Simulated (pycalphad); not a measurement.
# Phase fractions of Mn-86.3Ti (at.%)

Computed with pycalphad from the COST 507 light-alloy database (1999), at 1 atm. The data set is of 1999 and partly superseded. Amounts are mole fractions of atoms. Diffusion is slow at the low end, where real alloys seldom reach equilibrium.

| T (°C) | liquid | bcc | hcp | ALPHA_TIMN |
|---|---|---|---|---|
| 1502 | 1.000 | - | - | - |
| 1427 | 0.482 | 0.518 | - | - |
| 1352 | 0.021 | 0.979 | - | - |
| 1277 | - | 1.000 | - | - |
| 677 | - | 1.000 | - | - |
| 602 | - | 0.941 | 0.059 | - |
| 527 | - | - | 0.731 | 0.269 |
| 452 | - | - | 0.729 | 0.271 |
| 377 | - | - | 0.727 | 0.273 |
| 302 | - | - | 0.727 | 0.273 |
| 227 | - | - | 0.726 | 0.274 |

Database names, with the compositions (at.%) that they take in these runs: ALPHA_TIMN: Mn 50 Ti 50.
